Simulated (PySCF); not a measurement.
Gas-phase reaction: 3 GeCl2 + 3 GeH2Cl2 = Ge2H6 + 4 GeCl3

Computed with PySCF and rigid-rotor harmonic-oscillator thermochemistry at 1 bar. † marks an energy on the PBE0/def2-TZVP geometry and frequencies; other levels use their own. Open shells (unrestricted): GeCl3 (multiplicity 2); the rest are closed-shell singlets. B3LYP is the form with VWN-RPA correlation. Ge: all electrons, no relativistic terms. GeCl3: computed as isolated molecules; such fragments, hydroxides, amides, oligomers or adducts are transient or little studied in the gas.

PBE/def2-TZVP† gives ΔH°(298 K) = 276 kJ.

What do PBE0/def2-QZVP†, PBE/def2-SVP, B3LYP/def2-TZVP† give?

PBE0/def2-QZVP†: 272 kJ; PBE/def2-SVP: 266 kJ; B3LYP/def2-TZVP†: 321 kJ. For scale, ΔH°(298 K) is 276 kJ at this level, 312 kJ at ωB97M-V/def2-TZVP†, and runs from 235 to 326 kJ over the 18 levels computed.
